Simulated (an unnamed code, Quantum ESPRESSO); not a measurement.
# Be5Pt (P1, 6 atoms in the cell) computed with different codes at matched settings

Self-consistent single point.

```
CELL_PARAMETERS angstrom
      0.00000     2.98130     2.98130
      2.98130     0.00000     2.98130
      2.98130     2.98130     0.00000
ATOMIC_POSITIONS crystal
  Be 0.25693 0.26616 0.24625
  Be 0.63690 0.61105 0.12134
  Be 0.60390 0.12570 0.62981
  Be 0.61243 0.62373 0.64228
  Be 0.12997 0.63446 0.61194
  Pt 0.00987 0.98889 0.99839
```

Shared settings, as the unnamed code writes them: kpoints.mp_grid.grid = 5 5 5; magnetization.spin_orbit = true; scf.occupations.method = fermi_dirac; scf.occupations.width = 0.136 eV. Potentials and cutoffs stand in the table.

```tsv
code	model	pressure (GPa)	largest force (eV/Å)	cutoff
unnamed code	PBEsol with spin-orbit coupling, default PAW files made with PBE	-1.41	0.869	420 eV
Quantum ESPRESSO	PBEsol, spin-orbit coupling, PSlibrary fully relativistic PAW (PBE) pseudopotentials	-1.45	0.875	45 Ry
```

Size of the force on each atom (eV/Å): Sizes of forces hide their directions.

```
code                Be1    Be2    Be3    Be4    Be5    Pt6
----------------  -----  -----  -----  -----  -----  -----
unnamed           0.354  0.532  0.646  0.869  0.342  0.659
Quantum ESPRESSO  0.356  0.536  0.650  0.875  0.341  0.664
```

The spread over the programs that give each value: pressure within 0.04 GPa; largest force within 0.006 eV/Å.

The unnamed code's pressure is given at a fixed set of plane waves, as the other plane-wave codes print theirs; with its correction for the finite basis it is -1.37 GPa.

The starting cell comes from a database of computed structures (which also holds hypothetical and non-ambient phases and stackings), without a prior relaxation at this level. Its atoms were displaced at random from the sites of space group no. 216.

Left out of this page: SIESTA (not drawn, or without a comparable value).

Keys are those of the unnamed code.
